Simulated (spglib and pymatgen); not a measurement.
Sc6FeSb2: one structure

Here is the system:

```
CELL_PARAMETERS angstrom
      7.66087     0.00000     0.00000
     -3.83043     6.63451     0.00000
      0.00000     0.00000     3.94914
ATOMIC_POSITIONS crystal
  Sc 0.60862 0.00000 0.50000
  Sc 0.39138 0.39138 0.50000
  Sc 0.00000 0.60862 0.50000
  Sc 0.23580 0.00000 0.00000
  Sc 0.76420 0.76420 0.00000
  Sc 0.00000 0.23580 0.00000
  Fe 0.00000 0.00000 0.50000
  Sb 0.33333 0.66667 0.00000
  Sb 0.66667 0.33333 0.00000
```

Question: What is the symmetry of this crystal? Give space group, standard cell and sites.

Answer: Hexagonal, point group -6m2, Pearson symbol hP9; the primitive cell holds 9 atoms. Sites, in one of the equivalent choices of origin:

Space group P-62m (No. 189); a = 7.6609 Å, b = 7.6609 Å, c = 3.9491 Å, α = 90.00°, β = 90.00°, γ = 120.00°

```json
[
 {"atom": "Sc", "site": "3g", "symmetry": "m2m", "x": "0.3914", "y": "0.3914", "z": "0.5000"},
 {"atom": "Sc", "site": "3f", "symmetry": "m2m", "x": "0.0000", "y": "0.2358", "z": "0.0000"},
 {"atom": "Fe", "site": "1b", "symmetry": "-62m", "x": "0.0000", "y": "0.0000", "z": "0.5000"},
 {"atom": "Sb", "site": "2c", "symmetry": "-6..", "x": "0.3333", "y": "0.6667", "z": "0.0000"}
]
```

Structure: Materials Project mp-11201, relaxed with DFT. Worked out with spglib and pymatgen to 0.01 Å.
